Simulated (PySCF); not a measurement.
C₃H₇FOSi, SMILES [SiH2]([C@H](C=O)F)C. Geometry: PBE0-D3(BJ)/def2-SVP. The structure was generated by enumeration; whether it is a known compound was not checked. Other conformers were not sampled.

Give the equilibrium geometry at PBE0-D3(BJ)/def2-SVP (PySCF confirms it by a frequency run) as a Z-matrix. (The exact figures need the calculation; the answer reports its results.)

One answer among several that fit: 
```
Si
H 1 1.4910
H 1 1.4935 2 109.69
C 1 1.8710 2 112.85 3 -124.67
H 4 1.1004 1 109.66 2 -172.36
H 4 1.1004 5 108.47 1 121.53
H 4 1.1007 5 108.25 6 117.23
C 1 1.9252 2 107.93 3 116.46
F 8 1.3837 1 108.41 2 172.04
H 8 1.1064 9 109.13 1 118.36
C 8 1.5001 10 108.52 9 -119.53
O 11 1.2015 8 123.87 10 -57.43
H 11 1.1224 12 122.85 8 178.49
```
Charge 0, spin multiplicity 1.
